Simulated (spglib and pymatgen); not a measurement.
Space group P-4m2 (No. 115); a = b = 4.1459 Å, c = 10.8083 Å, α = β = γ = 90.00°

| atom | site | symmetry | x | y | z |
|---|---|---|---|---|---|
| La | 2g | 2mm. | 0.0000 | 0.5000 | 0.2493 |
| Mn | 1d | -4m2 | 0.0000 | 0.0000 | 0.5000 |
| Mn | 1a | -4m2 | 0.0000 | 0.0000 | 0.0000 |
| Mn | 1c | -4m2 | 0.5000 | 0.5000 | 0.5000 |
| Cu | 1b | -4m2 | 0.5000 | 0.5000 | 0.0000 |
| Ge | 2g | 2mm. | 0.5000 | 0.0000 | 0.1281 |
| Ge | 2g | 2mm. | 0.5000 | 0.0000 | 0.3764 |

Question: Generate every atomic position in the conventional cell.

Answer: 10 atoms, in fractional coordinates:

```json
[
 {"atom": "La", "x": "0.0000", "y": "0.5000", "z": "0.2493"},
 {"atom": "La", "x": "0.5000", "y": "0.0000", "z": "0.7507"},
 {"atom": "Mn", "x": "0.0000", "y": "0.0000", "z": "0.5000"},
 {"atom": "Mn", "x": "0.0000", "y": "0.0000", "z": "0.0000"},
 {"atom": "Mn", "x": "0.5000", "y": "0.5000", "z": "0.5000"},
 {"atom": "Cu", "x": "0.5000", "y": "0.5000", "z": "0.0000"},
 {"atom": "Ge", "x": "0.0000", "y": "0.5000", "z": "0.8719"},
 {"atom": "Ge", "x": "0.5000", "y": "0.0000", "z": "0.1281"},
 {"atom": "Ge", "x": "0.0000", "y": "0.5000", "z": "0.6236"},
 {"atom": "Ge", "x": "0.5000", "y": "0.0000", "z": "0.3764"}
]
```

Structure: Materials Project mp-1223801, relaxed with DFT. (spglib and pymatgen; tolerance 0.01 Å.)
